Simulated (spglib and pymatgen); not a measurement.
# Na2Gd4NCl9O in P2₁

```cif
data_Cl18Gd8N2Na4O2
_chemical_formula_sum 'Na4 Gd8 N2 Cl18 O2'
_space_group_name_H-M_alt 'P21'
_space_group_IT_number 4
_space_group_name_Hall 'P 2yb'
_cell_length_a 8.19409
_cell_length_b 11.13651
_cell_length_c 9.27887
_cell_angle_alpha 90.000
_cell_angle_beta 106.491
_cell_angle_gamma 90.000
loop_
_atom_site_label
_atom_site_type_symbol
_atom_site_symmetry_multiplicity
_atom_site_Wyckoff_symbol
_atom_site_fract_x
_atom_site_fract_y
_atom_site_fract_z
_atom_site_occupancy
Na1 Na 2 a 0.22140 0.01040 0.42810 1
Na2 Na 2 a 0.22280 0.48760 0.42850 1
Gd1 Gd 2 a 0.70620 0.04930 0.04470 1
Gd2 Gd 2 a 0.71300 0.46000 0.04640 1
Gd3 Gd 2 a 0.39020 0.24750 0.78340 1
Gd4 Gd 2 a 0.40370 0.24730 0.16890 1
N1 N 2 a 0.56070 0.62590 0.01530 1
Cl1 Cl 2 a 0.10970 0.41290 0.69710 1
Cl2 Cl 2 a 0.10540 0.08580 0.69250 1
Cl3 Cl 2 a 0.75840 0.25050 0.25120 1
Cl4 Cl 2 a 0.11980 0.40350 0.11720 1
Cl5 Cl 2 a 0.11610 0.09640 0.12020 1
Cl6 Cl 2 a 0.25980 0.75060 0.14260 1
Cl7 Cl 2 a 0.35000 0.24810 0.46610 1
Cl8 Cl 2 a 0.50500 0.49500 0.30470 1
Cl9 Cl 2 a 0.50450 0.00210 0.30530 1
O1 O 2 a 0.55880 0.87700 0.01520 1
```

Q: How many optical modes are there at Γ, of which symmetry, and which show in IR and Raman spectra?

A: Point group 2, 34 atoms in the primitive cell, 102 modes. Γ = 51A + 51B. Acoustic: A + 2B. IR active: 50A + 49B. Raman active: 50A + 49B. Silent: none. (Labels as in phonopy's character tables, standard setting.)

Q: Which tensor components does the point group allow?

A: 
| Property | Value |
|---|---|
| Point group | 2 |
| Centre of inversion | no |
| Chiral (Sohncke) group | yes |
| Spontaneous polarisation | allowed, components y |
| Dielectric tensor | 4 independent; non-zero ε11, ε22, ε33, ε13 |
| Piezoelectric tensor | 8 independent; non-zero d14, d16, d21, d22, d23, d25, d34, d36 |
| Elastic tensor | 13 independent; non-zero C11, C12, C13, C15, C22, C23, C25, C33, C35, C44, C46, C55, C66 |

(Cartesian frame: b along y, a along x; Voigt indices.)

Structure: Materials Project mp-1173724, relaxed with DFT. Worked out with spglib and pymatgen to 0.01 Å.
